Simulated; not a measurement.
# Gaps and decay in AgCl/KF stacks, part 3 of 5

Wanted: band edges and complex bands along the stacking of AgCl/KF. The crystals are AgCl rock salt(001) and KF rock salt(001), on a common net of side 3.833 Å (-3.4 % and +0.0 % against typed lattice constants near PBE's). Layer spacings come from each crystal relaxed along the normal on that net, and the joins take the mean spacing. The stacks are then relaxed. The first steps treat the bulk crystals alone. PBEsol has lattice constants of its own, so the true strain differs.

PBEsol DFT, plane waves, PAW files (the session's first sound run).

So far, gap on the k-mesh (eV): step 3 (the bulk crystal and its band edges, strain -0.0337 …) 0.688.

## (7) Band edges of the superlattice, atomic layers of each crystal 2×2, k-mesh 6×6×2

The band edges of this cell are searched, off the mesh as well. The next step's energy window follows from its gap.

Input file input.yaml:

```yaml
crystal:
  lattice:
    - [3.833, 0.0, 0.0]
    - [0.0, 3.833, 0.0]
    - [0.0, 0.0, 10.7403795791]
  atoms:
    - { symbol: Cl, position: [0.0, 0.0, 0.0124035681] }
    - { symbol: Ag, position: [0.5, 0.5, -0.0110346901] }
    - { symbol: Cl, position: [0.5, 0.5, 0.2427022402] }
    - { symbol: Ag, position: [0.0, 0.0, 0.2661404984] }
    - { symbol: F, position: [0.0, 0.0, 0.5033263757] }
    - { symbol: K, position: [0.5, 0.5, 0.5118794332] }
    - { symbol: F, position: [0.5, 0.5, 0.7517794326] }
    - { symbol: K, position: [0.0, 0.0, 0.7432263751] }
kpoints:
  mp_grid: { grid: [6, 6, 2] }
  band_path: { path: [VBM, CBM], npoints: 24 }
scf:
  occupations: { method: fixed }
  max_iter: 120
hamiltonian:
  xc: pbesol
output:
  eigenvalues: true
  write_potential: true
  write_density: true
  volumetric_format: npy
  elf: true
```

On the command line:

```sh
$ dft run input.yaml --threads 4 --pin off --max-ram 10240MiB --backend cpu --events-out ev --progress --plain --runs-dir out
```

Numbers of over 12 decimals in the logs are rounded to 6 here.

What it wrote:

```text
[...]
Crystal: 8 atoms, lattice volume = 157.796 Å³
Basis set: ecut = 420 eV, 3067 PW (Γ)
Bands: 51, of which v1, the nominal top of the filled ones, is band 42 counted from 1 (41 counted from 0)
Symmetry: 16 space group operations
[...]
k-points: 20 of 72
[...]
SCF iter   1: F=—  HF=-21805.481059 eV  |F-HF|=—  |Δ(HF+E_count)|=         —  Δρ=9.42e-3  dr2=1.15e-1  ethr=1.77e-3  ⟨swp⟩=5.0  Hψ=3236  notcnv=0  defer=138
[...]
SCF iter   8: F=-21805.448052 eV  HF=-21805.448052 eV  |F-HF|=2.26e-8  |Δ(HF+E_count)|=   1.77e-7  Δρ=2.52e-6  dr2=1.12e-8  ethr=1.19e-10  ⟨swp⟩=11.0  Hψ=3891  notcnv=0
SCF 1 converged in 8 iterations: F = -21805.448052 eV  dr2 = 1.12e-8
[...]
SCF converged after 8 iterations
Free energy (F): -21805.448052 eV
[...]
Internal energy: -21805.448052 eV  (E = F + TS)
E sigma→0 (E₀):  -21805.448052 eV
Fermi energy:    6.534777 eV
[...]
--- Band table (eV; the first three rows and the last of 20) ---
  k-point 0: bands = [... 38 lower, 4.5235, 4.5235, 4.8175, 4.9473, 7.8801, 9.1133, 11.1847, 12.1391, ... 5 higher]
  k-point 1: bands = [... 38 lower, 4.5372, 4.5372, 4.8377, 5.0647, 8.1521, 8.9979, 10.7708, 12.1406, ... 5 higher]
  k-point 2: bands = [... 38 lower, 5.0601, 5.1167, 5.2096, 5.3940, 8.6173, 9.5414, 11.5623, 12.4183, ... 5 higher]
  k-point 19: bands = [... 38 lower, 4.5576, 4.5576, 5.0209, 5.0209, 9.5405, 9.5405, 12.3440, 12.3440, ... 5 higher]
```

Elapsed: 15 s, on 4 threads of Arm Neoverse V2, shared host; peak memory 0.55 GiB; 60 s of CPU time.

This step gave:

* free energy: -21805.4481 eV
* gap on the k-mesh: 1.345 eV
* gap on path: 1.341 eV, by band count; negative where bands overlap
* edge places on path: 0, 0.8462 1/A along the path

The electronic bands at the labelled points (eV, zero at the Fermi level (highest filled level under fixed occupations); v1 is the highest filled band, c1 the lowest empty one):

```
  point     v4     v3     v2     v1    c1    c2    c3    c4
    VBM  -0.66  -0.65  -0.01   0.00  4.32  4.47  5.08  5.34
halfway  -1.10  -1.04  -0.91  -0.89  2.81  3.32  5.22  6.02
    CBM  -2.01  -2.01  -1.72  -1.59  1.35  2.58  4.65  5.60
```

Electrostatic potential energy in the ca plane at fractional y = 0.000, with atoms of Cl and Ag and F and K within 0.2 Å of it. With pseudopotentials it is smooth inside the atoms' cores, unlike the true potential.

Values in eV, 6 rows by 16 columns, each cell a mean:
```
-33  -6   7 -15 -28  -9  10  -7 -20   8   3 -26 -28   1   8 -17
  4   9  10   5   0   6  11  11  11  10   8   2   2   8  10   7
 11  11  11  11  10  11  11  10  10  10   9   9  10  10  11  11
 10  11  11  10   9  10  11  11  10  10   9   8   9  10  11  11
 -6   7  10   0  -9   2  10   9   7  10   7  -5  -5   7  10   2
-38 -10   6 -19 -32 -13   9 -15 -29   6   1 -32 -34  -1   7 -23
```
Columns run along c (10.7 Å; values clipped at the 3rd and 97th percentile), rows up along a (3.8 Å). Atoms in or near the plane, at fractional coordinates: Cl at (0.01, 0.00), Ag at (0.27, 0.00), F at (0.50, 0.00), K at (0.74, 0.00).

Valence density in the ca plane at fractional y = 0.000, with atoms of Cl and Ag and F and K within 0.2 Å of it. It is the smooth field of the valence electrons, not physical close to the nuclei.

Values in e/Å³, 6 rows by 16 columns, each cell a mean:
```
 1  1  0  4 10  2  0  2  4  0  0  3  3  0  0  1
 0  0  0  0  1  0  0  0  0  0  0  0  0  0  0  0
 0  0  0  0  0  0  0  0  0  0  0  0  0  0  0  0
 0  0  0  0  0  0  0  0  0  0  0  0  0  0  0  0
 1  0  0  1  2  1  0  0  1  0  0  1  1  0  0  1
 1  1  0  5 14  3  0  4  7  1  0  3  3  1  0  1
```
Columns run along c (10.7 Å), rows up along a (3.8 Å). Atoms in or near the plane, at fractional coordinates: Cl at (0.01, 0.00), Ag at (0.27, 0.00), F at (0.50, 0.00), K at (0.74, 0.00).

ELF in the ca plane at fractional y = 0.000, with atoms of Cl and Ag and F and K within 0.2 Å of it. It is the smooth field of the valence electrons, not physical close to the nuclei.

Ten even steps from '_' (0.00) to '@' (0.87), each cell a mean:
```
**%%@@##..::++##%%**==..::%%%%##@@##..::@@@@%%@@@@==..##@@@@
@@@@@@**....--++++==::....**%%@@%%++....##@@@@@@%%::..++@@@@
%%%%**--__....::::::..____::==++==::____--**##**--____--**##
--::..__________________________________________________..::
____________________________________________________________
....______________________________________________________..
**++--..____..........____..::::::..____..::--::______..--++
@@@@%%==....::--==--::__..==######==____++%%@@%%**..__==%%@@
%%@@@@##..::==**##**--..::##@@@@@@**..::@@@@@@@@@@--..**@@@@
--**@@%%::--**%%@@##==..::%%%%++%%##::--@@@@##%%@@==..##@@%%
```
Columns run along c (10.7 Å), rows up along a (3.8 Å). Atoms in or near the plane, at fractional coordinates: Cl at (0.01, 0.00), Ag at (0.27, 0.00), F at (0.50, 0.00), K at (0.74, 0.00).

The searched edges give 1.34 eV, against 1.35 eV on the mesh.

## (8) Minibands and complex bands along the stacking, atomic layers of each crystal 2×2, k-mesh 6×6×2

This step: PBEsol DFT, plane waves, PAW files; complex bands by layer matching along the plane's normal.

The whole cell is now the period, so open channels are minibands and Im kz is the decay through the stack.

Edit input.yaml of step 7 so:

```diff
@@ -16,3 +16,2 @@
   mp_grid: { grid: [6, 6, 2] }
-  band_path: { path: [VBM, CBM], npoints: 24 }
 scf:
@@ -24,5 +23,6 @@
   eigenvalues: true
-  write_potential: true
-  write_density: true
-  volumetric_format: npy
-  elf: true
+  transmission:
+    leads: [[0, 0]]
+    kpoints: [[0.0, 0.0], [0.0, 0.4844]]
+    e_range: [-1.5, 2.84]
+    de: 0.06
```

What it wrote:

```text
[...]
Crystal: 8 atoms, lattice volume = 157.796 Å³
Basis set: ecut = 420 eV, 3067 PW (Γ)
Bands: 51, of which v1, the nominal top of the filled ones, is band 42 counted from 1 (41 counted from 0)
Symmetry: 16 space group operations
[...]
k-points: 20 of 72
[...]
SCF iter   1: F=—  HF=-21805.481059 eV  |F-HF|=—  |Δ(HF+E_count)|=         —  Δρ=9.42e-3  dr2=1.15e-1  ethr=1.77e-3  ⟨swp⟩=5.0  Hψ=3236  notcnv=0  defer=138
[...]
SCF iter   8: F=-21805.448052 eV  HF=-21805.448052 eV  |F-HF|=2.26e-8  |Δ(HF+E_count)|=   1.77e-7  Δρ=2.52e-6  dr2=1.12e-8  ethr=1.19e-10  ⟨swp⟩=11.0  Hψ=3891  notcnv=0
SCF 1 converged in 8 iterations: F = -21805.448052 eV  dr2 = 1.12e-8
[...]
transmission: 14 of 28 steps passed
transmission: 28 of 28 steps passed
SCF converged after 8 iterations
Free energy (F): -21805.448052 eV
[...]
Internal energy: -21805.448052 eV  (E = F + TS)
E sigma→0 (E₀):  -21805.448052 eV
Fermi energy:    6.534777 eV
[...]
--- Band table (eV; the first three rows and the last of 20) ---
  k-point 0: bands = [... 38 lower, 4.5235, 4.5235, 4.8175, 4.9473, 7.8801, 9.1133, 11.1847, 12.1391, ... 5 higher]
  k-point 1: bands = [... 38 lower, 4.5372, 4.5372, 4.8377, 5.0647, 8.1521, 8.9979, 10.7708, 12.1406, ... 5 higher]
  k-point 2: bands = [... 38 lower, 5.0601, 5.1167, 5.2096, 5.3940, 8.6173, 9.5414, 11.5623, 12.4183, ... 5 higher]
  k-point 19: bands = [... 38 lower, 4.5576, 4.5576, 5.0209, 5.0209, 9.5405, 9.5405, 12.3440, 12.3440, ... 5 higher]
--- Transmission ---
  basis      : 137 plane waves across, 14 finite elements along
  points     : 2, as listed
  energies   : 73 from -1.500000 to 2.820000 eV about the Fermi level, 0.060000 eV apart; the leads are filled to 0.672669 eV, and channels, transmission and decay are at 0.660000 eV
  crystal 0  : Cl2Ag2F2K2, at the sites [0, 0], period 10.7404 Å: whole cells are its period
    offset         : up to 0.0000 Å between an atom of the period and one for which it stands
    channels       : 0.000000e0 a spin
    conductance    : none, the energies end too early or step too widely for 300 K: set another output.transmission.e_range or a lower de, or, where they end at an eighth of basis.ecutwfc, a higher one
    slowest decay  : 0.2698 /Å at (0.0000, 0.0000)
```

Run time: 13 s. Hardware: 4 threads; peak memory 0.65 GiB.

Numbers from this step:

```yaml
decay_constant_at_the_filling_level_zone_centre: 0.2698 Å⁻¹
decay_constant_at_the_filling_level_slowest_listed_point: 0.2698 Å⁻¹
```

Lower lead, k parallel (0, 0); values up to 1.5 1/Å, a degenerate pair printed once or twice; energies at which all values exceed this have no row. Table of Im kz of the slowest decaying states by energy, zero at the highest filled level on the SCF mesh:

```
energy (eV)  decay 1 (Å⁻¹)  decay 2 (Å⁻¹)  decay 3 (Å⁻¹)  decay 4 (Å⁻¹)
      -1.50          0.330          0.579          0.785           1.03
      -1.32          0.222          0.405          0.626          0.817
      -1.14          0.328          0.462          0.661          0.844
      -0.96          0.438          0.513          0.690          0.795
      -0.78          0.568          0.571          0.641          0.713
      -0.66          0.473          0.621          0.702          0.727
      -0.48          0.417          0.697          0.744          0.911
      -0.30          0.387          0.716          0.759          0.924
      -0.12          0.364          0.728          0.771          0.935
       0.00          0.351          0.674          0.778          0.793
       0.06          0.344          0.650          0.782          0.821
       0.24          0.324          0.610          0.790          0.871
       0.42          0.303          0.585          0.798          0.902
       0.60          0.279          0.565          0.804          0.923
       0.72          0.260          0.554          0.807          0.933
       0.90          0.227          0.538          0.811          0.946
       1.08          0.183          0.522          0.815          0.955
       1.26          0.110          0.507          0.817          0.961
       1.44          0.491          0.818          0.965          0.984
       1.62         0.0172          0.475          0.819          0.968
       1.80          0.117          0.456          0.819          0.969
       1.98          0.142          0.435          0.818          0.969
       2.10          0.146          0.419          0.817          0.969
       2.28          0.133          0.390          0.816          0.967
       2.46         0.0234          0.348          0.813          0.965
       2.64          0.222           0.81          0.962          0.986
       2.82          0.267          0.806          0.958          0.985
```

Lower lead, k parallel (0, 0.4844); values up to 1.5 1/Å, a degenerate pair printed once or twice; energies at which all values exceed this have no row. The Im kz of the slowest decaying states by energy, zero at the highest filled level on the SCF mesh:

```
energy (eV)  decay 1 (Å⁻¹)  decay 2 (Å⁻¹)  decay 3 (Å⁻¹)  decay 4 (Å⁻¹)
      -1.50          0.273          0.280          0.682          0.799
      -1.32          0.269          0.275          0.708          0.838
      -1.14          0.251          0.256          0.729          0.879
      -0.96          0.214          0.216          0.746          0.933
      -0.78          0.101          0.112          0.759           1.05
      -0.66         0.0302          0.767           1.03           1.06
      -0.48          0.212          0.224          0.777          0.884
      -0.30          0.275          0.285          0.785          0.798
      -0.12          0.315          0.323          0.681          0.724
       0.00          0.335          0.343          0.406          0.469
       0.06          0.344          0.352          0.630          0.796
       0.24          0.367          0.375          0.741          0.801
       0.42          0.386          0.393          0.780          0.804
       0.60          0.401          0.408          0.801          0.805
       0.72          0.410          0.417          0.807          0.810
       0.90          0.422          0.429          0.808          0.821
       1.08          0.432          0.439          0.809          0.829
       1.26          0.440          0.447          0.809          0.835
       1.44          0.447          0.454          0.809          0.839
       1.62          0.453          0.460          0.808          0.841
       1.80          0.457          0.464          0.807          0.843
       1.98          0.461          0.468          0.807          0.843
       2.10          0.462          0.469          0.806          0.843
       2.28          0.464          0.470          0.806          0.842
       2.46          0.464          0.470          0.806          0.840
       2.64          0.463          0.467          0.808          0.837
       2.82          0.460          0.463          0.811          0.834
```

At the listed wavevectors the last open channel is at -0.66 eV and the next at +1.38 eV on the grid, wider than the gap, since narrow bands can fall between grid energies. At +0.66 eV, the grid energy nearest the filling level (the middle of the gap on the SCF mesh), the slowest state at the listed wavevectors decays with κ = 0.270 Å⁻¹, its amplitude falling by e over 3.7 Å.

## (9) Relaxing the interfaces, stack AgCl 1 / KF 2, atomic layers of each crystal 1×2

This step: PBEsol DFT, plane waves, PAW files.

System of this step: AgCl (1) / KF (2). The cell holds 6 atoms: 1 Cl, 1 Ag, 2 F and 2 K. Cell: a = 3.833 Å, b = 3.833 Å, c = 8.447 Å, α = 76.9°, β = 76.9°, γ = 90.0°. Regions: 0: AgCl, 2 atoms (1 Cl and 1 Ag); 1: KF, 4 atoms (2 F and 2 K). The structure's axis is c.

The stack is relaxed at a fixed cell, since the spacings at the joins were only estimated. The total length stays as laid.

Input file input.yaml:

```yaml
crystal:
  lattice:
    - [3.833, 0.0, 0.0]
    - [0.0, 3.833, 0.0]
    - [1.9165, 1.9165, 8.000446365]
  atoms:
    - { symbol: Cl, position: [0.0, 0.0, 0.0] }
    - { symbol: Ag, position: [0.5, 0.5, 0.0] }
    - { symbol: F, position: [0.3321909321, 0.3321909321, 0.3356181358] }
    - { symbol: K, position: [-0.1678090679, -0.1678090679, 0.3356181358] }
    - { symbol: F, position: [-0.3321909321, -0.3321909321, 0.6643818642] }
    - { symbol: K, position: [0.1678090679, 0.1678090679, 0.6643818642] }
kpoints:
  mp_grid: { grid: [6, 6, 4] }
scf:
  occupations: { method: fixed }
  max_iter: 120
hamiltonian:
  xc: pbesol
output:
  eigenvalues: false
  forces: true
relax:
  f_tol: 0.02
  max_steps: 40
```

What it wrote:

```text
Warning: crystal.symmetry: narrowed to the stabiliser of the k-point mesh — unitary ops 16 → 4; excluded 12 operations that carry a point of the 6×6×4 mesh (shift [0, 0, 0]) off the mesh (the run samples exactly the mesh kpoints.mp_grid names, as under crystal.symmetry.detect: false, and its converged state has the mesh's symmetry, not the crystal's; ε∞, the Born charges and the force constants of a linear response (`dielectric:` by the response, `phonons.method: dfpt`) are averaged over those of the crystal's operations that the state keeps within a tolerance, where `mesh_tensors`, `unaveraged_element` or `gamma_mean_max_change_ev_ang2` stands beside them; [rest of the remark cut]
[...]
Crystal: 6 atoms, lattice volume = 117.542 Å³
Basis set: ecut = 420 eV, 2295 PW (Γ), exchange–correlation on 54×54×120 points (8 copies of the dense FFT grid, shifted against one another)
Bands: 35, of which v1, the nominal top of the filled ones, is band 29 counted from 1 (28 counted from 0)
Symmetry: 4 space group operations
k-points: 47 of 144
[...]
SCF iter   1: F=—  HF=-13221.451124 eV  |F-HF|=—  |Δ(HF+E_count)|=         —  Δρ=9.61e-3  dr2=8.20e-2  ethr=1.77e-3  ⟨swp⟩=5.0  Hψ=5534  notcnv=0  defer=185
[...]
SCF iter   6: F=-13221.428600 eV  HF=-13221.428597 eV  |F-HF|=2.73e-6  |Δ(HF+E_count)|=   9.47e-6  Δρ=3.57e-5  dr2=2.36e-6  ethr=1.72e-8  ⟨swp⟩=4.0  Hψ=5439  notcnv=0
SCF 1 converged in 6 iterations: F = -13221.428600 eV  dr2 = 2.36e-6
[...]
relax step   1: F+E_penalty+E_count = -13221.42859989 eV  Δ(F+E_penalty+E_count) = +0.000e0 eV  max|allowed force component| = 1.005e0 eV/Å  Δτ_max = 0.0000 Å  (6 SCF iters, dr2 threshold 1.00e-5 eV, accepted)
[...]
SCF iter   7: F=-13221.534251 eV  HF=-13221.534246 eV  |F-HF|=5.43e-6  |Δ(HF+E_count)|=   8.38e-6  Δρ=5.77e-5  dr2=4.26e-6  ethr=8.56e-8  ⟨swp⟩=4.0  Hψ=5039  notcnv=0
SCF 2 converged in 7 iterations: F = -13221.534251 eV  dr2 = 4.26e-6
relax step   2: F+E_penalty+E_count = -13221.53425124 eV  Δ(F+E_penalty+E_count) = -1.057e-1 eV  max|allowed force component| = 3.909e-1 eV/Å  Δτ_max = 0.1972 Å  (7 SCF iters, dr2 threshold 6.32e-5 eV, accepted)
SCF iter   1: F=—  HF=-13221.634353 eV  |F-HF|=—  |Δ(HF+E_count)|=         —  Δρ=1.06e-2  dr2=1.84e-1  ethr=3.10e-3  ⟨swp⟩=3.5  Hψ=3648  notcnv=0  defer=65
[...]
SCF iter   7: F=-13221.565655 eV  HF=-13221.565654 eV  |F-HF|=1.36e-6  |Δ(HF+E_count)|=   1.92e-6  Δρ=2.52e-5  dr2=7.49e-7  ethr=1.65e-8  ⟨swp⟩=4.0  Hψ=5151  notcnv=0
SCF 3 converged in 7 iterations: F = -13221.565655 eV  dr2 = 7.49e-7
relax step   3: F+E_penalty+E_count = -13221.56565526 eV  Δ(F+E_penalty+E_count) = -3.140e-2 eV  max|allowed force component| = 1.686e-1 eV/Å  Δτ_max = 0.0862 Å  (7 SCF iters, dr2 threshold 9.55e-6 eV, accepted)
[...]
relax step   4: F+E_penalty+E_count = -13221.57006746 eV  Δ(F+E_penalty+E_count) = -4.412e-3 eV  max|allowed force component| = 2.029e-2 eV/Å  Δτ_max = 0.0237 Å  (5 SCF iters, dr2 threshold 4.30e-6 eV, accepted)
SCF iter   1: F=—  HF=-13221.570431 eV  |F-HF|=—  |Δ(HF+E_count)|=         —  Δρ=7.04e-4  dr2=2.76e-4  ethr=6.60e-6  ⟨swp⟩=3.2  Hψ=3416  notcnv=0  defer=93
[...]
SCF iter   6: F=-13221.570205 eV  HF=-13221.570205 eV  |F-HF|=2.61e-9  |Δ(HF+E_count)|=   3.74e-8  Δρ=4.17e-6  dr2=1.88e-8  ethr=1.72e-10  ⟨swp⟩=4.0  Hψ=5089  notcnv=0
SCF 5 converged in 6 iterations: F = -13221.570205 eV  dr2 = 1.88e-8
relax step   5: F+E_penalty+E_count = -13221.57020506 eV  Δ(F+E_penalty+E_count) = -1.376e-4 eV  max|allowed force component| = 2.092e-3 eV/Å  Δτ_max = 0.0050 Å  (6 SCF iters, accepted)
SCF converged after 6 iterations
Free energy (F): -13221.570205 eV
[...]
Internal energy: -13221.570205 eV  (E = F + TS)
E sigma→0 (E₀):  -13221.570205 eV
Fermi energy:    5.559376 eV
[...]
--- Forces (eV/Å), atoms counted from 1 ---
  atom   1  Cl     0.00000000     0.00000000     0.00000000
  atom   2  Ag    -0.00000000    -0.00000000     0.00000000
  atom   3  F      0.00000029     0.00000029     0.00200988
  atom   4  K      0.00000031     0.00000031    -0.00209188
  atom   5  F     -0.00000029    -0.00000029    -0.00200988
  atom   6  K     -0.00000031    -0.00000031     0.00209188
  max |Σ_I F_I| component: 0.00e0 eV/Å
--- Relaxed structure (5 steps of the walk, 5 accepted, 0 SCFs on fresh bases) ---
  F+E_penalty+E_count = -13221.57020506 eV   max|allowed force component| = 2.092e-3 eV/Å
  atoms:
    - { symbol: Cl, position: [0, 0, 0] }
    - { symbol: Ag, position: [0.5, 0.5, 0] }
    - { symbol: F, position: [0.334847, 0.334847, 0.330307] }
    - { symbol: K, position: [-0.176372, -0.176372, 0.352745] }
    - { symbol: F, position: [-0.334847, -0.334847, 0.669693] }
    - { symbol: K, position: [0.176372, 0.176372, 0.647255] }
[...]
```

The job ended after 9.9 s (4 threads; peak memory 0.51 GiB).

The steps of the relaxation:

```
step  energy less that of the first step (eV)  largest force component (eV/Å)
   1                                   0.0000                          1.0054
   2                                  -0.1057                          0.3909
   3                                  -0.1371                          0.1686
   4                                  -0.1415                          0.0203
   5                                  -0.1416                          0.0021
```

The atoms that moved most (Å):

```
atom     dx     dy      dz  length
  K4  0.000  0.000   0.137   0.137
  K6  0.000  0.000  -0.137   0.137
  F5  0.000  0.000   0.042   0.042
  F3  0.000  0.000  -0.042   0.042
```

Final coordinates:

```xyz
6
Lattice="3.8330 0.0000 0.0000 0.0000 3.8330 0.0000 1.9165 1.9165 8.0004" Properties=species:S:1:pos:R:3 pbc="T T T"
Cl    0.0000    0.0000    0.0000
Ag    1.9165    1.9165    0.0000
F     1.9165    1.9165    2.6426
K     0.0000    0.0000    2.8221
F     0.0000    0.0000    5.3578
K     1.9165    1.9165    5.1783
```

This step gave:

| Quantity | Value |
| --- | --- |
| free energy | -13221.5702 eV |
| Fermi energy | 5.559 eV |

The largest force component on a free atom ends at 0.0021 eV/Å.

(Part 3 of 5 ends here.)

[Logs are printed without paths, hosts, clocks, repeated set-up lines and the standing remarks that a program may print on its own settings, such as how far it seeks lower states.]

[Hosts, paths, dates, database ids (printed as entryN), source tags and the programs' standing remarks are cut or masked in the printed files.]
